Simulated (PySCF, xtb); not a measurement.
(1-fluorocyclopropyl)methanol (C4H7FO), SMILES C(O)C1(CC1)F.

GFN2-xTB run with xtb at its own geometry gives an orbital gap of 9.26 eV and a dipole moment of 1.49 D.

The structure is a stationary point at TPSSh-D3(BJ)/def2-SVP. One conformer was computed; it need not be the lowest.

### Question
What does PySCF with CAM-B3LYP/def2-TZVP give? (An estimate is asked for; the answer gives what the named calculation found.)

### Answer
gap 11.50 eV (levels -9.48 and 2.02 eV), dipole 1.64 D.
